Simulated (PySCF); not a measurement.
Computed IR spectrum (relative IR intensity) of a molecule C2H11FSi3. Geometry optimised at PBE-D3(BJ)/def2-SVP. The values are those of a single conformer. Level of theory: PBE-D3(BJ)/def2-SVP in PySCF. Frequencies are harmonic and unscaled.

Lines under 2 % of the strongest are left out, and lines within 2 cm⁻¹ are merged.

ν (cm⁻¹): 226 (vw), 575 (vw), 605 (w), 691 (m), 743 (m), 750 (m), 791 (vs), 803 (m), 813 (m), 879 (vs), 891 (s), 904 (m), 908 (w), 912 (vs), 917 (w), 986 (m), 1031 (m), 1037 (m), 1328 (vw), 2156 (s), 2163 (m), 2168 (s), 2173 (s), 2178 (s), 2185 (s), 2946 (w) (against the strongest line: vs over 80 %, s over 45 %, m over 15 %, w over 4 %, vw less)

Question: Pick the molecule that these values belong to.
A. CC[Si@H](F)[SiH2][SiH3]
B. F[SiH2][SiH2]CC[SiH3]
C. F[C@@H]([SiH3])[SiH2]C[SiH3]
D. CC[Si](F)([SiH3])[SiH3]

Answer: C, F[C@@H]([SiH3])[SiH2]C[SiH3]
